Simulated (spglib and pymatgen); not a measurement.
Space group C2/m (No. 12); a = 8.741 Å, b = 5.261 Å, c = 8.774 Å, α = 90.00°, β = 93.41°, γ = 90.00°

```csv
atom,site,symmetry,x,y,z
Cs,2a,2/m,0.0000,0.0000,0.0000
Nb,2c,2/m,0.5000,0.5000,0.5000
P,4i,m,0.1434,0.5000,0.3047
O,8j,1,0.0482,0.2653,0.3482
O,4i,m,0.2132,0.0000,0.5818
O,4i,m,0.1798,0.5000,0.1433
```

**Question.** Expand the sites to the full conventional cell.

**Answer.** 24 atoms, in fractional coordinates:

| atom | x | y | z |
|---|---|---|---|
| Cs | 0.0000 | 0.0000 | 0.0000 |
| Cs | 0.5000 | 0.5000 | 0.0000 |
| Nb | 0.0000 | 0.0000 | 0.5000 |
| Nb | 0.5000 | 0.5000 | 0.5000 |
| P | 0.1434 | 0.5000 | 0.3047 |
| P | 0.3566 | 0.0000 | 0.6953 |
| P | 0.6434 | 0.0000 | 0.3047 |
| P | 0.8566 | 0.5000 | 0.6953 |
| O | 0.0482 | 0.2653 | 0.3482 |
| O | 0.0482 | 0.7347 | 0.3482 |
| O | 0.4518 | 0.2347 | 0.6518 |
| O | 0.4518 | 0.7653 | 0.6518 |
| O | 0.5482 | 0.2347 | 0.3482 |
| O | 0.5482 | 0.7653 | 0.3482 |
| O | 0.9518 | 0.2653 | 0.6518 |
| O | 0.9518 | 0.7347 | 0.6518 |
| O | 0.2132 | 0.0000 | 0.5818 |
| O | 0.2868 | 0.5000 | 0.4182 |
| O | 0.7132 | 0.5000 | 0.5818 |
| O | 0.7868 | 0.0000 | 0.4182 |
| O | 0.1798 | 0.5000 | 0.1433 |
| O | 0.3202 | 0.0000 | 0.8567 |
| O | 0.6798 | 0.0000 | 0.1433 |
| O | 0.8202 | 0.5000 | 0.8567 |

Coordinates from mp-555286 of the Materials Project (computed, not measured). Worked out with spglib and pymatgen to 0.01 Å.
